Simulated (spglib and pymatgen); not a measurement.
```cif
data_Gd4Mn4O12
_chemical_formula_sum 'Gd4 Mn4 O12'
_space_group_name_H-M_alt 'Pnma'
_space_group_IT_number 62
_space_group_name_Hall '-P 2ac 2n'
_cell_length_a 5.63532
_cell_length_b 7.62006
_cell_length_c 5.33267
_cell_angle_alpha 90.000
_cell_angle_beta 90.000
_cell_angle_gamma 90.000
loop_
_atom_site_label
_atom_site_type_symbol
_atom_site_symmetry_multiplicity
_atom_site_Wyckoff_symbol
_atom_site_fract_x
_atom_site_fract_y
_atom_site_fract_z
_atom_site_occupancy
Gd1 Gd 4 c 0.06587 0.25000 0.98387 1
Mn1 Mn 4 b 0.00000 0.00000 0.50000 1
O1 O 4 c 0.47057 0.25000 0.09884 1
O2 O 8 d 0.19440 0.55072 0.20356 1
```

Task: How many optical modes are there at Γ, of which symmetry, and which show in IR and Raman spectra?

Result: Point group mmm, 20 atoms in the primitive cell, 60 modes. Γ = 7Ag + 5B1g + 7B2g + 5B3g + 8Au + 10B1u + 8B2u + 10B3u. Acoustic: B1u + B2u + B3u. IR active: 9B1u + 7B2u + 9B3u. Raman active: 7Ag + 5B1g + 7B2g + 5B3g. Silent: 8Au. (Labels as in phonopy's character tables, standard setting.)

The structure is the DFT-relaxed one (GGA, GGA+U or r2SCAN) of Materials Project entry mp-510575. Worked out with spglib and pymatgen to 0.01 Å.
